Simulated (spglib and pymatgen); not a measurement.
Consider the following.

```xyz
28
Lattice="-3.8595 3.8595 5.7231 3.8595 -3.8595 5.7231 3.8595 3.8595 -5.7231" Properties=species:S:1:pos:R:3 pbc="T T T"
Y      0.0000     0.0000     8.5846
Y      0.0000     0.0000     2.8615
Co     1.5318     0.5362     0.0000
Co     2.3277     3.3233     5.7231
Co     3.3233    -2.3277     5.7231
Co     0.5362     6.1872     0.0000
Co     1.5318    -0.5362     5.7231
Co     2.3277     4.3957     0.0000
Co     3.3233     2.3277     0.0000
Co     0.5362     1.5318     5.7231
Co     4.8675     1.0080     3.6568
Co    -1.0080     2.8515     2.0663
Co    -1.0080     4.8675     3.6568
Co     4.8675    -1.0080     2.0663
Co     2.8515    -1.0080     3.6568
Co     1.0080     4.8675     2.0663
Co     1.0080     2.8515     3.6568
Co     2.8515     1.0080     2.0663
Co     3.8595     0.0000     0.0000
Co     0.0000     3.8595     0.0000
Si     5.1632     1.3037    -1.4056
Si    -1.3037     2.5558     7.1286
Si     2.5558     1.3037     4.3175
Si     1.3037     2.5558     1.4056
Si    -1.3037     2.5558     4.3175
Si     5.1632     1.3037     1.4056
Si     1.3037     2.5558    -1.4056
Si     2.5558     1.3037     7.1286
```

Problem. Reduce this cell to its standard setting and name the space group.

Solution. Tetragonal, point group 4/mmm, Pearson symbol tI56; the primitive cell holds 28 atoms. Sites, in one of the equivalent choices of origin:

Space group I4/mcm (No. 140); a = 7.7190 Å, b = 7.7190 Å, c = 11.4461 Å, α = 90.00°, β = 90.00°, γ = 90.00°

```
atom  site  symmetry       x       y       z
----  ----  --------  ------  ------  ------
Y       4a       422  0.0000  0.0000  0.2500
Co     16k       m..  0.1984  0.0695  0.0000
Co     16l       ..m  0.3694  0.1306  0.1805
Co      4d      m.mm  0.0000  0.5000  0.0000
Si     16l       ..m  0.1689  0.3311  0.1228
```

Structure: Materials Project mp-1193464, relaxed with DFT. Worked out with spglib and pymatgen to 0.01 Å.
